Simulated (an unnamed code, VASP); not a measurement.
# Cross-check of NiTeSe (2H NiSeTe monolayer) between VASP and the unnamed code

One calculation is typed for both programs; each brings its own data sets. How far apart do they land? Of the first pair: The structure shown is the end of the unnamed-code relaxation below.

Method: plane waves, with VASP 6.6.1 beside it; PBE, in the unnamed code.

### 1. Starting point

The cell holds 3 atoms: 1 Ni, 1 Se and 1 Te. Its edges and angles: a = 3.631 Å, b = 3.631 Å, c = 16.270 Å, α = 90.0°, β = 90.0°, γ = 120.0°. As first built, before any earlier steps moved the atoms or strained the cell (in the runner's words): own sheet built from covalent radii; start for a relaxation. Vacuum lies along c.

### 2. The unnamed code: relaxation, PBE

The unnamed code runs on its PAW soft_1 files.

This run makes the geometry at which the two programs are then compared.

The input, input.yaml:

```yaml
crystal:
  lattice:
    - [3.6574033785, 0.0, 0.0]
    - [-1.8287016892, 3.1674042376, 0.0]
    - [0.0, 0.0, 16.27]
  atoms:
    - { symbol: Ni, position: [0.0, 0.0, 0.5048469583] }
    - { symbol: Se, position: [0.3333333333, 0.6666666667, 0.5811513404] }
    - { symbol: Te, position: [0.3333333333, 0.6666666667, 0.4140017013] }
kpoints:
  mp_grid: { grid: [8, 8, 1] }
scf:
  occupations: { method: fermi_dirac, width: 0.05 }
  max_iter: 100
  lower_state_search: "off"
hamiltonian:
  xc: pbe
  pseudopotentials: { kind: paw, paw: { folder: soft_1 } }
relax:
  adjacent_minimum: "off"
  f_tol: 0.01
  max_steps: 60
  cell: { fix: [c, alpha, beta] }
```

Launch:

```console
dft run input.yaml --threads 4 --pin off --max-ram 10240MiB --backend cpu --events-out ev --progress --plain --runs-dir out
```

Numbers of over 12 decimals in the logs are rounded to 6 here.

What it wrote:

```text
Engine: dft, x86_64-unknown-linux-gnu
Pseudopotentials: kind: paw
Pseudopotential: Ni, paw, valence charge 18, recommended cutoff 420 eV (normal), soft_1/Ni.paw
Pseudopotential: Se, paw, valence charge 16, recommended cutoff 420 eV (normal), soft_1/Se.paw
Pseudopotential: Te, paw, valence charge 16, recommended cutoff 420 eV (normal), soft_1/Te.paw
Functional definition: PBE
  parameter kappa = 0.804
  parameter beta = 0.066725
  exchange = pbe_x(kappa = kappa, mu = beta*pi^2/3)
  correlation = pbe_c(beta = beta)
Crystal: 3 atoms, lattice volume = 188.479 Å³
Basis set: ecut = 420 eV, 3619 PW (Γ), exchange–correlation on 50×50×240 points (8 copies of the dense FFT grid, shifted against one another)
Bands: 30, of which v1, the nominal top of the filled ones, is band 25 counted from 1 (24 counted from 0)
Symmetry: 6 space group operations
Space group: P3m1 (ITA 156), of the structure as read, at distance tolerance 5.7e-5 Å
k-points: 10 of 64 (time reversal used)
Non-local potential: Ni, projectors of the file, l = 0: 3, l = 1: 2, l = 2: 3, l = 3: 1
Non-local potential: Se, projectors of the file, l = 0: 2, l = 1: 2, l = 2: 3, l = 3: 1
Non-local potential: Te, projectors of the file, l = 0: 2, l = 1: 2, l = 2: 2, l = 3: 1
PAW form: soft (Blöchl's): semilocal exchange-correlation on the pseudo side does not see the compensation charge
PAW one-centre angular grid: Ni, 590 points (default); XC on 64 Gauss nodes
PAW one-centre angular grid: Se, 590 points (default); XC on 64 Gauss nodes
PAW one-centre angular grid: Te, 590 points (default); XC on 64 Gauss nodes
Initial density: superposition of atomic densities (neutral atoms: chi_scale 0, normalization atom)
Initial wavefunctions: pseudopotential atomic-orbital guess
Functional: x = pbe(κ = 0.804, μ = 0.219515), c = pbe(β = 0.066725)
SCF iter   1: F=—  HF=-18291.609044 eV  |F-HF|=—  |Δ(HF+E_count)|=         —  Δρ=9.55e-2  dr2=2.07e1  ethr=3.10e-3  ⟨swp⟩=9.9  Hψ=1578  notcnv=0
preconditioner: auto → LDOS  [insulator: Δε(μ)=0.192 eV  Ē_g=9.124 eV  σ=0.050 eV  W_gap=0.53  n_scr=40 (ndim 8)  ℏωp=12.7 eV  f_vac=0.618  D(μ)=1.20/eV (n_scr^D=4)  ε∞_Penn≈2.9  β→1.0]
SCF iter   2: F=—  HF=-18290.717606 eV  |F-HF|=—  |Δ(HF+E_count)|=   8.91e-1  Δρ=1.26e-1  dr2=2.89e1  ethr=3.10e-3  ⟨swp⟩=5.7  Hψ=868  notcnv=0  defer=3
SCF iter   3: F=—  HF=-18289.079313 eV  |F-HF|=—  |Δ(HF+E_count)|=    1.64e0  Δρ=1.03e-2  dr2=2.37e-1  ethr=3.10e-3  ⟨swp⟩=3.6  Hψ=697  notcnv=0
SCF iter   4: F=—  HF=-18289.085229 eV  |F-HF|=—  |Δ(HF+E_count)|=   5.92e-3  Δρ=4.54e-3  dr2=5.25e-2  ethr=4.74e-4  ⟨swp⟩=3.6  Hψ=565  notcnv=0  defer=1
SCF iter   5: F=—  HF=-18289.087976 eV  |F-HF|=—  |Δ(HF+E_count)|=   2.75e-3  Δρ=3.49e-3  dr2=2.90e-2  ethr=1.05e-4  ⟨swp⟩=3.3  Hψ=456  notcnv=0  defer=1
SCF iter   6: F=—  HF=-18289.088381 eV  |F-HF|=—  |Δ(HF+E_count)|=   4.05e-4  Δρ=1.56e-3  dr2=3.17e-3  ethr=5.79e-5  ⟨swp⟩=3.8  Hψ=442  notcnv=0  defer=1
SCF iter   7: F=—  HF=-18289.088092 eV  |F-HF|=—  |Δ(HF+E_count)|=   2.89e-4  Δρ=2.37e-4  dr2=1.86e-4  ethr=6.34e-6  ⟨swp⟩=2.2  Hψ=449  notcnv=0  defer=1
SCF iter   8: F=—  HF=-18289.088135 eV  |F-HF|=—  |Δ(HF+E_count)|=   4.35e-5  Δρ=2.67e-4  dr2=1.63e-4  ethr=3.72e-7  ⟨swp⟩=2.0  Hψ=430  notcnv=0  defer=1
SCF iter   9: F=—  HF=-18289.088144 eV  |F-HF|=—  |Δ(HF+E_count)|=   8.85e-6  Δρ=1.27e-4  dr2=3.49e-5  ethr=3.26e-7  ⟨swp⟩=1.1  Hψ=300  notcnv=0  defer=1
SCF iter  10: F=—  HF=-18289.088215 eV  |F-HF|=—  |Δ(HF+E_count)|=   7.07e-5  Δρ=3.51e-5  dr2=2.93e-6  ethr=6.97e-8  ⟨swp⟩=1.2  Hψ=310  notcnv=0  defer=1
SCF iter  11: F=-18289.088215 eV  HF=-18289.088215 eV  |F-HF|=3.88e-8  |Δ(HF+E_count)|=   1.25e-7  Δρ=6.01e-6  dr2=5.04e-8  ethr=2.00e-10  ⟨swp⟩=4.3  Hψ=1392  notcnv=0
SCF 1 converged in 11 iterations: F = -18289.088215 eV  dr2 = 5.04e-8
  greatest PAW one-centre occupation: 1.001 electrons in one spin orbital (limit 2), on the Ni atom at site 0 (counted from 0), in its partial waves of l = 1
relax step   1: F+E_penalty+E_count = -18289.08821488 eV  Δ(F+E_penalty+E_count) = +0.000e0 eV  max|allowed force component| = 3.811e-2 eV/Å  Δτ_max = 0.0000 Å  P = -0.133 GPa  Ω = 188.479 Å³  fix = [c, alpha, beta]  reactions: c +0.022 GPa  (11 SCF iters, dr2 threshold 1.00e-7 eV, accepted)
[...]
relax step   3: F+E_penalty+E_count = -18289.09038546 eV  Δ(F+E_penalty+E_count) = -5.926e-4 eV  max|allowed force component| = 4.918e-2 eV/Å  Δτ_max = 0.0070 Å  P = +0.079 GPa  Ω = 185.782 Å³  energy of the carried Pulay correction = +2.435e-4 eV  fix = [c, alpha, beta]  reactions: c +0.103 GPa  (6 SCF iters, dr2 threshold 1.35e-7 eV, accepted)
[...]
relax step   4: F+E_penalty+E_count = -18289.09057950 eV  Δ(F+E_penalty+E_count) = -1.940e-4 eV  max|allowed force component| = 1.060e-2 eV/Å  Δτ_max = 0.0063 Å  P = -0.009 GPa  Ω = 185.659 Å³  energy of the carried Pulay correction = +2.547e-4 eV  fix = [c, alpha, beta]  reactions: c -0.023 GPa  (6 SCF iters, dr2 threshold 1.51e-7 eV, accepted)
[...]
relax step   5: F+E_penalty+E_count = -18289.09058183 eV  Δ(F+E_penalty+E_count) = -2.329e-6 eV  max|allowed force component| = 1.756e-3 eV/Å  Δτ_max = 0.0012 Å  P = +0.000 GPa  Ω = 185.749 Å³  energy of the carried Pulay correction = +2.465e-4 eV  fix = [c, alpha, beta]  reactions: c -0.004 GPa  (5 SCF iters, dr2 threshold 7.02e-9 eV, accepted)
[...]
relax step   6: F+E_penalty+E_count = -18289.09035487 eV  Δ(F+E_penalty+E_count) = +2.270e-4 eV  max|allowed force component| = 1.755e-3 eV/Å  Δτ_max = 0.0000 Å  P = +0.001 GPa  Ω = 185.749 Å³  fix = [c, alpha, beta]  reactions: c -0.002 GPa  stress off target by 2.02e-3 GPa on what of the cell is left free  SCF on the basis re-selected at this cell (its energy is not comparable with the rows above)  (7 SCF iters)
basis re-selected at this cell: Δ(F+E_penalty+E_count) = +2.270e-4 eV, ΔP = +0.001 GPa vs the last step (what re-selecting the basis moved, of the pressure what is left beyond the Pulay correction that the steps carried, after the strain that the cell walked since its last selection, with what the two solves' SCF thresholds leave and, on support functions, any second-order correction that the steps lacked; it is no m [...]
SCF converged after 7 iterations
Free energy (F): -18289.090355 eV
Harris-Foulkes:  -18289.090355 eV  (|F-HF|=3.64e-12)
Internal energy: -18289.073662 eV  (E = F + TS)
E sigma→0 (E₀):  -18289.082009 eV
Entropy (-TS):   -0.016692 eV (-5.564 meV/atom)
Fermi energy:    1.204353 eV
--- Per-component energies (eV) ---
  E_band       = -1492.144998
  E_kinetic    = 622.519275
  E_local      = -37556.255265  (includes V_loc(G=0)·N_el)
  E_nonlocal   = -404.787222
  E_hartree    = 18684.647921
  E_xc         = -319.583264
  E_vxc        = -336.771445  (∫ρ·V_xc dr)
  E_paw        = -8459.775244  (= ΣΔE_a)
  E_vpaw       = -1186.147499  (= ΣTr[D̂ρ^β])
  E_aug_tail   = 0.000693  (compensation charges beyond the density's cutoff)
  E_ewald      = 9144.159443
  E_smearing   = -0.016692  (= −TS)
  E_closure    = -0.000000  (closes the sum)
  Σ components = -18289.090355   (vs F -18289.090355, Δ=0.00e0)
--- Forces (eV/Å), atoms counted from 1 ---
  atom   1  Ni     0.00000000     0.00000000     0.00175514
  atom   2  Se     0.00000000    -0.00000000    -0.00138003
  atom   3  Te     0.00000000     0.00000000    -0.00037566
  max |Σ_I F_I| component: 5.51e-7 eV/Å
--- Stress (GPa, compression-positive) ---
        0.002017      -0.000000       0.000000
       -0.000000       0.002017       0.000000
        0.000000       0.000000      -0.002419
  P = ⅓ Tr σ = 0.0005 GPa (0.005 kbar)
--- Relaxed structure (5 steps of the walk, 5 accepted, 1 SCFs on fresh bases) ---
  F+E_penalty+E_count = -18289.09035487 eV   max|allowed force component| = 1.755e-3 eV/Å   (the final SCF, on the basis selected at the relaxed cell)
  cell:  # Å, volume = 185.7488 Å³
    - [3.630814, -2.8657713487089145e-11, 0]
    - [-1.815407, 3.144377, 0]
    - [0, 0, 16.27]
  atoms:
    - { symbol: Ni, position: [-2.241487007509044e-19, -2.8739592588185934e-17, 0.505479] }
    - { symbol: Se, position: [0.333333, 0.666667, 0.581588] }
    - { symbol: Te, position: [0.333333, 0.666667, 0.412933] }
```

The job ended after 4.9 s (4 threads of Intel Xeon Platinum 8559C (Emerald Rapids), shared host; peak memory 0.57 GiB).

The column dr2 measures how far the density is from self-consistency, as an energy; F and HF (Harris–Foulkes) agree once it is small.

### 3. VASP: single point, PBE, cell relaxed in part, pair 1

The same cell, functional, mesh and smearing now go to VASP, with its own data sets.

Lines of VASP's logs that name or quote its potential files are left out.

The input, INCAR:

```
SYSTEM = NiTeSe
PREC = Accurate
ENCUT = 600
EDIFF = 1E-06
NELM = 120
ISMEAR = -1
SIGMA = 0.05
LREAL = .FALSE.
ALGO = Normal
GGA = PE
NBANDS = 17
LASPH = .TRUE.
LORBIT = 11
LWAVE = .FALSE.
LCHARG = .FALSE.
ISIF = 2
GGA_COMPAT = .FALSE.
```

The input, POSCAR:

```
NiTeSe
1.0
    3.6308137748      0.0000000000      0.0000000000
   -1.8154068874      3.1443769654      0.0000000000
    0.0000000000      0.0000000000     16.2700000000
Ni Se Te
1 1 1
Direct
    0.0000000000      0.0000000000      0.5054788543
    0.3333333333      0.6666666667      0.5815882874
    0.3333333333      0.6666666667      0.4129328582
```

The input, KPOINTS:

```
Automatic mesh
0
Gamma
8 8 1
0 0 0
```

The projector-augmented-wave data sets are Ni, Se and Te (PBE family, release 64).

Launch:

```console
mpirun -np 1 vasp_std
```

What it wrote:

```text
[banner, memory and clock lines left out]
running    1 mpi-ranks, on    1 nodes
 distrk:  each k-point on    1 cores,    1 groups
 distr:  one band on    1 cores,    1 groups

 POSCAR found type information on POSCAR NiSeTe
 POSCAR found :  3 types and       3 ions
 LDA part: xc-table for (Slater+PW92), standard interpolation
 POSCAR, INCAR and KPOINTS ok, starting setup
 FFT: planning ... GRIDC
 FFT: planning ... GRID_SOFT
 FFT: planning ... GRID
 WAVECAR not read
 entering main loop
       N       E                     dE             d eps       ncg     rms          rms(c)
DAV:   1     0.144258835268E+03    0.14426E+03   -0.88139E+03   340   0.114E+03
DAV:   2     0.880604799355E+00   -0.14338E+03   -0.13813E+03   447   0.229E+02
DAV:   3    -0.129660220076E+02   -0.13847E+02   -0.13660E+02   404   0.759E+01
DAV:   4    -0.133714399105E+02   -0.40542E+00   -0.40424E+00   447   0.140E+01
DAV:   5    -0.133830701943E+02   -0.11630E-01   -0.11630E-01   509   0.211E+00    0.133E+01
DAV:   6    -0.172207254966E+02   -0.38377E+01   -0.39311E+01   362   0.110E+02    0.213E+01
DAV:   7    -0.127502600438E+02    0.44705E+01   -0.66814E+00   433   0.682E+01    0.700E+00
DAV:   8    -0.127325587436E+02    0.17701E-01   -0.61582E+00   428   0.460E+01    0.723E+00
DAV:   9    -0.123660530414E+02    0.36651E+00   -0.19965E+00   441   0.222E+01    0.112E+00
DAV:  10    -0.123602515879E+02    0.58015E-02   -0.89864E-02   395   0.215E+00    0.797E-01
DAV:  11    -0.123598671250E+02    0.38446E-03   -0.58819E-03   401   0.584E-01    0.792E-01
DAV:  12    -0.123590272885E+02    0.83984E-03   -0.48247E-04   475   0.268E-01    0.663E-01
DAV:  13    -0.123556908719E+02    0.33364E-02   -0.60885E-03   417   0.797E-01    0.141E-01
DAV:  14    -0.123554655408E+02    0.22533E-03   -0.45467E-04   428   0.218E-01    0.136E-01
[...]
DAV:  18    -0.123553229061E+02   -0.37561E-04   -0.79491E-05   445   0.598E-02    0.396E-02
DAV:  19    -0.123553450828E+02   -0.22177E-04   -0.81589E-06   426   0.367E-02    0.216E-02
DAV:  20    -0.123553614120E+02   -0.16329E-04   -0.21024E-06   341   0.193E-02    0.206E-02
DAV:  21    -0.123554097911E+02   -0.48379E-04   -0.52938E-06   414   0.172E-02    0.981E-03
DAV:  22    -0.123554288181E+02   -0.19027E-04   -0.10035E-06   339   0.716E-03    0.419E-03
DAV:  23    -0.123554426889E+02   -0.13871E-04   -0.72727E-07   315   0.957E-03    0.204E-03
DAV:  24    -0.123554455931E+02   -0.29041E-05   -0.15717E-07   330   0.244E-03    0.886E-04
DAV:  25    -0.123554460729E+02   -0.47990E-06   -0.17534E-08   348   0.128E-03
   1 F= -.12355446E+02 E0= -.12347107E+02  d E =-.166780E-01
```

OUTCAR, selected parts (step 3):

```text
ion  position               nearest neighbor table
   1  0.000  0.000  0.505-   2 2.43   2 2.43   2 2.43   3 2.58   3 2.58   3 2.58
   2  0.333  0.667  0.582-   1 2.43   1 2.43   1 2.43   3 2.74
   3  0.333  0.667  0.413-   1 2.58   1 2.58   1 2.58   2 2.74

  LATTYP: Found a hexagonal cell.
 ALAT       =     3.6308137748
 C/A-ratio  =     4.4810890916

 Subroutine GETGRP returns: Found  6 space group operations
 (whereof  6 operations were pure point group operations)

The static configuration has the point symmetry C_3v.

 Found     10 irreducible k-points:

   k-points           NKPTS =     10   k-points in BZ     NKDIM =     10   number of bands    NBANDS=     17

   dimension x,y,z NGX =    30 NGY =   30 NGZ =  140
   dimension x,y,z NGXF=    60 NGYF=   60 NGZF=  280

   ENCUT  =  600.0 eV  44.10 Ry    6.64 a.u.   7.25  7.25 32.50*2*pi/ulx,y,z

   NELECT =      22.0000    total number of electrons

 k-points in reciprocal lattice and weights: Automatic mesh
   0.00000000  0.00000000  0.00000000       0.016
   0.12500000  0.00000000  0.00000000       0.094
   0.25000000  0.00000000  0.00000000       0.094
   0.37500000  0.00000000  0.00000000       0.094
   0.50000000  0.00000000  0.00000000       0.047
   0.12500000  0.12500000  0.00000000       0.094
   0.25000000  0.12500000  0.00000000       0.188
   0.37500000  0.12500000  0.00000000       0.188
   0.25000000  0.25000000  0.00000000       0.094
   0.37500000  0.25000000  0.00000000       0.094

 average (electrostatic) potential at core
       1 -91.9859       2 -59.4650       3 -95.7374

 E-fermi :  -0.3805

 k-point     1 :       0.0000    0.0000    0.0000
  band No.  band energies     occupation
    ...
      5      -3.7383      2.00000
      6      -2.9352      2.00000
      7      -2.9352      2.00000
      8      -2.2459      2.00000
      9      -1.0553      2.00000
     10       0.2591      0.00001
     11       0.2591      0.00001
     12       1.1019      0.00000
     13       1.1019      0.00000
     14       2.8911      0.00000
    ...

 k-point     2 :       0.1250    0.0000    0.0000
  band No.  band energies     occupation
    ...
      6      -3.0964      2.00000
      7      -3.0181      2.00000
      8      -2.2589      2.00000
      9      -0.9541      1.99998
     10      -0.4453      1.56978
     11      -0.0325      0.00190
     12       0.1632      0.00004
     13       0.9701      0.00000
     14       3.2180      0.00000
     15       4.0494      0.00000
    ...

 k-point     3 :       0.2500    0.0000    0.0000
  band No.  band energies     occupation
    ...
      7      -3.1735      2.00000
      8      -2.4062      2.00000
      9      -1.4994      2.00000
     10      -1.2725      2.00000
     11      -0.7140      1.99746
     12      -0.0819      0.00508
     13       0.8157      0.00000
     14       3.7511      0.00000
     15       4.1891      0.00000
     16       4.6825      0.00000
    ...

  Total        0.0335015      0.0335015     -0.0204400      0.0000000      0.0000000      0.0000000
  in kB        0.2889672      0.2889672     -0.1763054      0.0000000      0.0000000      0.0000000
  external PRESSURE =       0.1338764 kB  Pullay stress =       0.0000000 kB

  energy-cutoff  :      600.00
  volume of cell :      185.75
      direct lattice vectors                 reciprocal lattice vectors
     3.630813775  0.000000000  0.000000000     0.275420350  0.159014013  0.000000000
    -1.815406887  3.144376965  0.000000000     0.000000000  0.318028026  0.000000000
     0.000000000  0.000000000 16.270000000     0.000000000  0.000000000  0.061462815

 POSITION                                       TOTAL-FORCE (eV/Angst)
 -----------------------------------------------------------------------------------
      0.00000      0.00000      8.22414         0.000000      0.000000      0.000874
     -0.00000      2.09625      9.46244        -0.000000     -0.000000     -0.005176
     -0.00000      2.09625      6.71842         0.000000      0.000000      0.004303
 -----------------------------------------------------------------------------------
    total drift:                                0.000000     -0.000000      0.000064

  FREE ENERGIE OF THE ION-ELECTRON SYSTEM (eV)
  ---------------------------------------------------
  free  energy   TOTEN  =       -12.3554460729 eV

  energy  without entropy=      -12.3387680498  energy(sigma->0) =      -12.34710706

 total charge
# of ion       s       p       d       tot
------------------------------------------
    1        0.419   0.485   8.416   9.320
    2        1.484   2.217   0.056   3.757
    3        1.399   1.859   0.066   3.324
--------------------------------------------------
tot          3.302   4.561   8.538  16.401

[... 3 further parts left out ...]
```

This run has no spin polarisation, so a moment on Ni, if there is one, isn't seen.

### 4. Comparison

Known differences besides the potentials themselves: the data sets hold 50 valence electrons in the unnamed code (on its PAW soft_1 files) and 22 in VASP; the cutoff is 420 eV in the unnamed code and 600 eV in VASP; the unnamed code's pressure holds a Pulay correction, VASP's none. Total energies have different zeros and are not compared.

Both answers:

```
      quantity  unnamed  VASP  difference
pressure (GPa)    0.00  0.01       -0.01
```

The largest component of a force difference here is 5 meV/Å. Where the cell holds vacuum, a pressure given here is an average over it and none of the material.

### 5. The unnamed code: relaxation, PBE

The two programs are compared at the cell with which this relaxation starts, whose forces are those of its first step.

The structure compared here is the start of the unnamed-code relaxation; VASP solves that cell, so the two are compared at the walk's first step.

input.yaml, the sections that differ from step 2:

```yaml
crystal:
  lattice:
    - [3.22322, 0.0, 0.0]
    - [-1.61161, 2.79139, 0.0]
    - [0.0, 0.0, 16.27]
  atoms:
    - { symbol: Ni, position: [0.0, 0.0, 0.50547941] }
    - { symbol: Se, position: [0.33333333, 0.66666667, 0.59777168] }
    - { symbol: Te, position: [0.33333333, 0.66666667, 0.39674891] }
kpoints:
  mp_grid: { grid: [6, 6, 1] }
relax:
  adjacent_minimum: "off"
  f_tol: 0.05
  max_steps: 40
  cell: { fix: [c, alpha, beta] }
# scf, hamiltonian: as in step 2
```

Launch:

```console
dft run input.yaml --threads 4 --pin off --max-ram 10240MiB --backend cpu --events-out ev --progress --plain --runs-dir out
```

What it wrote:

```text
[...]
Crystal: 3 atoms, lattice volume = 146.385 Å³
Basis set: ecut = 420 eV, 2923 PW (Γ), exchange–correlation on 48×48×240 points (8 copies of the dense FFT grid, shifted against one another)
Bands: 30, of which v1, the nominal top of the filled ones, is band 25 counted from 1 (24 counted from 0)
Symmetry: 6 space group operations
[...]
k-points: 7 of 36 (time reversal used)
[...]
P = ⅓ Tr σ = -0.0223 GPa (-0.223 kbar)
--- Relaxed structure (13 steps of the walk, 13 accepted, 2 SCFs on fresh bases) ---
[...]
cell:  # Å, volume = 188.4794 Å³
    - [3.657403, 0, 0]
    - [-1.828702, 3.167404, 0]
    - [0, 0, 16.27]
  atoms:
    - { symbol: Ni, position: [3.7007434429898756e-17, 3.289549685743081e-17, 0.504847] }
    - { symbol: Se, position: [0.333333, 0.666667, 0.581151] }
    - { symbol: Te, position: [0.333333, 0.666667, 0.414002] }
[key lines of the parts left out:]
SCF converged after 10 iterations
Free energy (F): -18289.053021 eV
Fermi energy:    1.253730 eV
```

Wall time 11 s (4 threads of Intel Xeon Platinum 8559C (Emerald Rapids), shared host); peak memory 0.57 GiB.

[end of part 1 of 2]

[Lines on the potential files, build, host, timing and source positions are cut from VASP's logs without a mark.]

[Logs are printed without paths, hosts, clocks, repeated set-up lines and the standing remarks that a program may print on its own settings, such as how far it seeks lower states.]

[Hosts, paths, dates, database ids (printed as entryN), source tags and the programs' standing remarks are cut or masked in the printed files.]

[VASP runs that did not converge can be left out without a line of their own.]
